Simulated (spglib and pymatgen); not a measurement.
Space group C2/c (No. 15); a = 7.412 Å, b = 11.374 Å, c = 5.288 Å, α = γ = 90.00°, β = 133.01°

```csv
atom,site,symmetry,x,y,z
Ca,4e,2,0.0000,0.6275,0.2500
W,4e,2,0.0000,0.1164,0.2500
O,8f,1,0.1488,0.2099,0.1580
O,8f,1,0.2402,0.0331,0.6486
```

Problem. Do the factor-group analysis of the Γ-point phonons.

Solution. Point group 2/m, 12 atoms in the primitive cell, 36 modes. Γ = 8Ag + 10Bg + 8Au + 10Bu. Acoustic: Au + 2Bu. IR active: 7Au + 8Bu. Raman active: 8Ag + 10Bg. Silent: none. (Labels as in phonopy's character tables, standard setting.)

Coordinates from mp-1103190 of the Materials Project (computed, not measured). Analysis: spglib and pymatgen, 0.01 Å.
